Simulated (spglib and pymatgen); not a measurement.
**ZnSeO$_{3}$: a form to analyse**

ZnSeO₃: orthorhombic, a = 6.2157 Å, b = 12.0121 Å, c = 7.2144 Å, α = 90.00°, β = 90.00°, γ = 90.00°.

Task: Give the spacings of the planes (-1 -1 2) and (230) and the angle between them.

Result: d(-1 -1 2) = 3.020 Å, d(230) = 2.455 Å, angle between normals 122.5°; both lie in the zone [-6 4 -1].

Task: Compute d for (3 3 -2) and (021) and their interplanar angle.

Result: d(3 3 -2) = 1.639 Å, d(021) = 4.616 Å, angle between normals 88.6°; both lie in the zone [7 -3 6].

Task: Give the spacings of the planes (0 -1 2) and (232) and the angle between them.

Result: d(0 -1 2) = 3.455 Å, d(232) = 2.030 Å, angle between normals 66.9°; both lie in the zone [-4 2 1].

Coordinates from mp-5338 of the Materials Project (computed, not measured). Worked out with spglib and pymatgen to 0.01 Å.
